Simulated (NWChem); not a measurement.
System: CH4ClFOSi; SMILES F[Si@H](Cl)OC

```xyz
9

C     -1.0715     1.8994    -0.5268
O     -0.2438     1.3786     0.5054
Si     0.5464    -0.0672     0.4890
F      1.7741    -0.0529    -0.5833
Cl    -0.7307    -1.5796    -0.1136
H     -1.7841     1.1337    -0.9037
H     -0.4637     2.2693    -1.3806
H     -1.6500     2.7484    -0.1120
H      1.0831    -0.3065     1.8492
```
Atoms are numbered in this order, from 1.

Results from NWChem. Pople sets run with spherical d functions. Coordinates come from a PBE-D3(BJ)/def2-SVP optimisation.

### Question
Taking Hartree-Fock/6-311++G** as the yardstick, which of these has the fewest basis functions while keeping “dipole (D)” within 0.2 D of it: Hartree-Fock/6-31G*; Hartree-Fock/STO-3G; Hartree-Fock/6-311G**; Hartree-Fock/6-31+G*; Hartree-Fock/3-21G?

### Answer
Hartree-Fock/6-31G*.
| level | basis functions | dipole (D) |
|---|---|---|
| Hartree-Fock/STO-3G | 37 | 1.93 |
| Hartree-Fock/3-21G | 61 | 1.86 |
| Hartree-Fock/6-31G* | 86 | 1.57 |
| Hartree-Fock/6-31+G* | 106 | 1.56 |
| Hartree-Fock/6-311G** | 130 | 1.64 |
| Hartree-Fock/6-311++G** | 154 | 1.56 |

The yardstick is one finite set, not the basis-set limit.
